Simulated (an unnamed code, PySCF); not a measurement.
C2H2, SMILES `[C]=C` (lower singlet) (charge 0, multiplicity 1). This singlet lies 2.06 eV below the relaxed triplet at the level B3LYP-D3(BJ)/def2-TZVP (PySCF).

Cartesian coordinates (Å):
SMILES: C=[C]
```xyz
4

C      1.2326    -0.1654    -0.0162
C     -0.0467     0.0063     0.0006
H     -0.4681     1.0084     0.0244
H     -0.7178    -0.8492    -0.0088
```
Charge 0, spin multiplicity 1.

The restricted HF start is unstable towards unrestricted orbitals.

### Question
Give the natural occupations of the active orbitals, the CASSCF energy and the corrected energy for frozen-core fic-MRCISD+Q@CASSCF(2e,2o)/cc-pVTZ // B3LYP-D3(BJ)/def2-TZVP (unnamed code).

### Answer

The natural occupations is 1.93, 0.07 and the CASSCF energy is -76.8193 Ha. The corrected energy is -77.1121 Ha. The weight of the reference comes out as 0.910.
